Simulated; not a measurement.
# C on Al(111): change of the work function, part 2 of 2

How does C on the fcc site change the work function of Al(111) as the layer fills?

Plane-wave DFT, PBE, built-in PAW (set soft_1); PAW set soft_1.

So far, work function, upper face (eV): step 2 (the clean slab) 4.02; step 3 (37 atoms, coverage 0.111 ML, cell 3x3) 4.37; step 4 (17 atoms, coverage 0.25 ML, cell 2x2) 5.01.

### Step 5. The covered slab, k-mesh 6×6×1, coverage 0.5 ML

System of this step: Al8C (C/Al(111)). The cell holds 18 atoms: 16 Al and 2 C. Its edges and angles: a = 5.728 Å, b = 5.728 Å, c = 26.133 Å, α = 90.0°, β = 90.0°, γ = 60.0°. Vacuum lies along c.

input.yaml

```yaml
crystal:
  lattice:
    - [5.7275649276, 0.0, 0.0]
    - [2.8637824638, 4.9602167292, 0.0]
    - [0.0, 0.0, 26.1327963654]
  atoms:
    - { symbol: Al, position: [0.0, 0.0, 0.3443948315] }
    - { symbol: Al, position: [0.1666666667, 0.1666666667, 0.4338712334] }
    - { symbol: Al, position: [0.3333333333, 0.3333333333, 0.5213171334] }
    - { symbol: Al, position: [0.0, 0.0, 0.6105957713] }
    - { symbol: Al, position: [0.0, 0.5, 0.3443948315] }
    - { symbol: Al, position: [0.1666666667, 0.6666666667, 0.4338712334] }
    - { symbol: Al, position: [0.3333333333, 0.8333333333, 0.5213171334] }
    - { symbol: Al, position: [0.0, 0.5, 0.6105957713] }
    - { symbol: Al, position: [0.5, 0.0, 0.3443948315] }
    - { symbol: Al, position: [0.6666666667, 0.1666666667, 0.4338712334] }
    - { symbol: Al, position: [0.8333333333, 0.3333333333, 0.5213171334] }
    - { symbol: Al, position: [0.5, 0.0, 0.6105957713] }
    - { symbol: Al, position: [0.5, 0.5, 0.3443948315] }
    - { symbol: Al, position: [0.6666666667, 0.6666666667, 0.4338712334] }
    - { symbol: Al, position: [0.8333333333, 0.8333333333, 0.5213171334] }
    - { symbol: Al, position: [0.5, 0.5, 0.6105957713] }
    - { symbol: C, position: [0.1666666667, 0.1666666667, 0.6556051685] }
    - { symbol: C, position: [0.6666666667, 0.1666666667, 0.6556051685] }
kpoints:
  mp_grid: { grid: [6, 6, 1] }
hamiltonian:
  xc: pbe
  pseudopotentials: { kind: paw, paw: { folder: soft_1 } }
scf:
  occupations: { method: fermi_dirac, width: 0.1 }
  convergence: { dr2_threshold: 1.0e-08 }
efield:
  axis: 3
  dipole_correction: true
  ramp_position: 0.97
  ramp_width: 0.06
relax:
  f_tol: 0.02
  max_steps: 60
  constraints: [{ sites: [0, 1, 4, 5, 8, 9, 12, 13] }]
output:
  dos: { projected: true, e_range: [-8, 4] }
  write_potential: true
  write_density: true
  volumetric_format: npy
  elf: true
```

Launch:

```
> dft run input.yaml --threads 2 --pin off --max-ram 4096MiB --backend cpu --events-out ev --progress --plain --runs-dir out
```

Elapsed: 60 s, on 2 threads of Intel Xeon 6975P-C (Granite Rapids), shared host; peak memory 1.1 GiB.

Step by step:

```tsv
step	energy less that of the first step (eV)	largest force component (eV/Å)
1	0.0000	1.4175
2	-0.2795	1.0567
3	-0.4490	0.9433
4	-0.5229	0.3429
5	-0.5330	0.0165
6	-0.5336	0.0096
```

Forces are held to the 4 operations that the run works with; a distortion that breaks them can't arise in this run.

The atoms that moved most (Å):

```tsv
atom	dx	dy	dz	length
Al4	0.000	-0.207	0.400	0.451
Al12	0.000	-0.207	0.400	0.451
C18	0.000	0.083	-0.110	0.138
C17	0.000	0.083	-0.110	0.138
Al15	0.000	0.037	0.036	0.052
Al7	0.000	0.037	0.036	0.052
Al3	0.000	-0.014	-0.011	0.018
Al11	0.000	-0.014	-0.011	0.018
```

The relaxed structure:

```
Al C
1.0
     5.72756    0.00000    0.00000
     2.86378    4.96022    0.00000
     0.00000    0.00000   26.13280
Al C
16 2
Direct
  0.00000 0.00000 0.34439
  0.16667 0.16667 0.43387
  0.33473 0.33054 0.52089
  0.02089 0.95823 0.62591
  0.00000 0.50000 0.34439
  0.16667 0.66667 0.43387
  0.32956 0.84088 0.52268
  0.99958 0.50084 0.61071
  0.50000 0.00000 0.34439
  0.66667 0.16667 0.43387
  0.83473 0.33054 0.52089
  0.52089 0.95823 0.62591
  0.50000 0.50000 0.34439
  0.66667 0.66667 0.43387
  0.82956 0.84088 0.52268
  0.49958 0.50084 0.61071
  0.15829 0.18342 0.65139
  0.65829 0.18342 0.65139
```

The relaxation took 6 steps and lowered the energy by 0.53 eV; the largest force on the free atoms ends at 0.0096 eV/Å.

The covered face has 5.65 eV, +1.63 eV against the clean one; the bare back face has moved by -0.04 eV, a measure of how thin the slab is.

### Step 6. The covered slab, k-mesh 12×12×1, coverage 1 ML

System of this step: Al4C (C/Al(111)). The cell holds 5 atoms: 4 Al and 1 C. Cell: a = 2.864 Å, b = 2.864 Å, c = 26.133 Å, α = 90.0°, β = 90.0°, γ = 60.0°. Vacuum lies along c.

input.yaml, the sections that differ from step 5:

```yaml
crystal:
  lattice:
    - [2.8637824638, 0.0, 0.0]
    - [1.4318912319, 2.4801083646, 0.0]
    - [0.0, 0.0, 26.1327963654]
  atoms:
    - { symbol: Al, position: [0.0, 0.0, 0.3443948315] }
    - { symbol: Al, position: [0.3333333333, 0.3333333333, 0.4338712334] }
    - { symbol: Al, position: [0.6666666667, 0.6666666667, 0.5213171334] }
    - { symbol: Al, position: [0.0, 0.0, 0.6105957713] }
    - { symbol: C, position: [0.3333333333, 0.3333333333, 0.6556051685] }
kpoints:
  mp_grid: { grid: [12, 12, 1] }
relax:
  f_tol: 0.02
  max_steps: 60
  constraints: [{ sites: [0, 1] }]
output:
  write_potential: true
  write_density: true
  volumetric_format: npy
# hamiltonian, scf, efield: as in step 5
```

Run time: 5.4 s. Hardware: 2 threads; peak memory 0.44 GiB.

Step by step:

```tsv
step	energy less that of the first step (eV)	largest force component (eV/Å)
1	0.0000	0.6582
2	-0.0164	0.4393
3	-0.0393	0.0486
4	-0.0396	0.0033
```

Forces are held to the 6 operations that the run works with; a distortion that breaks them can't arise in this run.

The atoms that moved most (Å):

```tsv
atom	dx	dy	dz	length
Al4	0.000	0.000	0.091	0.091
C5	0.000	0.000	-0.034	0.034
Al3	0.000	0.000	-0.010	0.010
```

Final coordinates:

```cif
data_structure
_symmetry_space_group_name_H-M 'P 1'
_symmetry_Int_Tables_number 1
_cell_length_a 2.8638
_cell_length_b 2.8638
_cell_length_c 26.1328
_cell_angle_alpha 90.000
_cell_angle_beta 90.000
_cell_angle_gamma 60.000
_cell_volume 185.61
loop_
_atom_site_label
_atom_site_type_symbol
_atom_site_fract_x
_atom_site_fract_y
_atom_site_fract_z
_atom_site_occupancy
Al1 Al 0.00000 0.00000 0.34439 1
Al2 Al 0.33333 0.33333 0.43387 1
Al3 Al 0.66667 0.66667 0.52092 1
Al4 Al 0.00000 0.00000 0.61407 1
C5 C 0.33333 0.33333 0.65430 1
```

Running mean over 2.338 Å of the planar mean; the ramp of the sawtooth is left out. Table of electron's electrostatic potential energy less the Fermi level by z:

```tsv
z (Å)	electron's electrostatic potential energy less the Fermi level (eV)
3.5	3.93
4.0	3.93
4.5	3.93
5.0	3.93
5.5	3.91
6.0	3.85
6.5	3.62
7.0	2.86
7.5	1.01
8.0	-1.02
8.5	-2.98
9.0	-3.91
9.5	-4.05
10.0	-4.07
10.5	-4.09
11.0	-4.10
11.5	-4.16
12.0	-4.31
12.5	-4.29
13.0	-4.27
13.5	-4.10
14.0	-3.90
14.5	-3.72
15.0	-3.61
15.5	-3.89
16.0	-5.54
16.5	-5.96
17.0	-3.90
17.5	-1.41
18.0	1.77
18.5	5.00
19.0	6.57
19.5	6.89
20.0	6.95
20.5	6.96
21.0	6.96
21.5	6.96
22.0	6.96
22.5	6.96
23.0	6.96
```

The relaxation took 4 steps and lowered the energy by 0.040 eV; the largest force on the free atoms ends at 0.0033 eV/Å.

The covered face has 6.96 eV, +2.94 eV against the clean one; the bare back face has moved by -0.08 eV, a measure of how thin the slab is.

### Step 7. Work function against coverage

This step: plane-wave DFT, PBE, built-in PAW (set soft_1); work function against coverage; PAW set soft_1.

The runs are now put side by side.

Numbers from this step:

| Item | Value |
| --- | --- |
| work function of the clean face | 4.020 eV |
| largest change of the work function | 2.942 eV |

The work function of the covered face by coverage:

```tsv
coverage (adsorbates/nm²)	work function of the covered face (eV)
0.00	4.02
1.56	4.37
3.52	5.01
7.04	5.65
14.08	6.96
```

The dipole per adsorbate comes from the change of the cell's dipole. Coverage, by row:

```tsv
coverage (1/nm²)	coverage (ML)	work function (eV)	change (eV)	dipole per adsorbate, positive end outwards (debye)	mean height of the added atoms over the highest substrate atom (Å)
1.564	0.1111	4.373	0.3528	-0.683	0.7698
3.52	0.25	5.008	0.9881	-0.785	0.8026
7.04	0.5	5.652	1.632	-0.629	0.6656
14.08	1	6.962	2.942	-0.571	1.051
```

### Step 8. Summary of results

```yaml
work_function_of_the_clean_face: 4.02 eV
work_function_at_0p11_ml: 4.37 eV
work_function_at_0p25_ml: 5.01 eV
work_function_at_0p5_ml: 5.65 eV
work_function_at_1_ml: 6.96 eV
dipole_per_adsorbate_at_0p11_ml_positive_end_outwards: -0.68 D
```

C raises the work function of Al(111) at the lowest coverage, by 0.35 eV: the adsorbate layer has its negative end outwards. The slab has 4 layers, at the tabulated experimental lattice constant, one starting site was run, and quantum-size effects of a slab this thin can reach one or two tenths of an eV.

[Logs are printed without paths, hosts, clocks, repeated set-up lines and the standing remarks that a program may print on its own settings, such as how far it seeks lower states.]

[Hosts, paths, dates, database ids (printed as entryN), source tags and the programs' standing remarks are cut or masked in the printed files.]

[Maps of the electrostatic potential energy from the program leave out the sawtooth potential of an applied field or a dipole correction, so their vacuum need not be flat; planar profiles and work functions include it.]
